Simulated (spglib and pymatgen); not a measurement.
HoMoBrO₄ in P-1

Space group P-1 (No. 2); a = 6.9238 Å, b = 7.2600 Å, c = 10.9957 Å, α = 105.02°, β = 107.43°, γ = 93.38°

```
atom  site  symmetry       x       y       z
----  ----  --------  ------  ------  ------
Ho      2i         1  0.6474  0.1190  0.7308
Ho      2i         1  0.6110  0.3448  0.2316
Mo      2i         1  0.2675  0.1868  0.8662
Mo      2i         1  0.2253  0.4072  0.3713
Br      2i         1  0.7398  0.0079  0.4824
Br      2i         1  0.8071  0.2836  0.0188
O       2i         1  0.3337  0.2723  0.0422
O       2i         1  0.0032  0.8693  0.2069
O       2i         1  0.6266  0.6450  0.2020
O       2i         1  0.6032  0.0189  0.1819
O       2i         1  0.0442  0.6494  0.6737
O       2i         1  0.2841  0.5877  0.2987
O       2i         1  0.3267  0.4941  0.5492
O       2i         1  0.3447  0.2051  0.2977
```

**Question.** Generate every atomic position in the conventional cell.

**Answer.** 28 atoms, in fractional coordinates:

```csv
atom,x,y,z
Ho,0.3526,0.8810,0.2692
Ho,0.6474,0.1190,0.7308
Ho,0.3890,0.6552,0.7684
Ho,0.6110,0.3448,0.2316
Mo,0.2675,0.1868,0.8662
Mo,0.7325,0.8132,0.1338
Mo,0.2253,0.4072,0.3713
Mo,0.7747,0.5928,0.6287
Br,0.2602,0.9921,0.5176
Br,0.7398,0.0079,0.4824
Br,0.1929,0.7164,0.9812
Br,0.8071,0.2836,0.0188
O,0.3337,0.2723,0.0422
O,0.6663,0.7277,0.9578
O,0.0032,0.8693,0.2069
O,0.9968,0.1307,0.7931
O,0.3734,0.3550,0.7980
O,0.6266,0.6450,0.2020
O,0.3968,0.9811,0.8181
O,0.6032,0.0189,0.1819
O,0.0442,0.6494,0.6737
O,0.9558,0.3506,0.3263
O,0.2841,0.5877,0.2987
O,0.7159,0.4123,0.7013
O,0.3267,0.4941,0.5492
O,0.6733,0.5059,0.4508
O,0.3447,0.2051,0.2977
O,0.6553,0.7949,0.7023
```

Coordinates from mp-1193901 of the Materials Project (computed, not measured). Worked out with spglib and pymatgen to 0.01 Å.
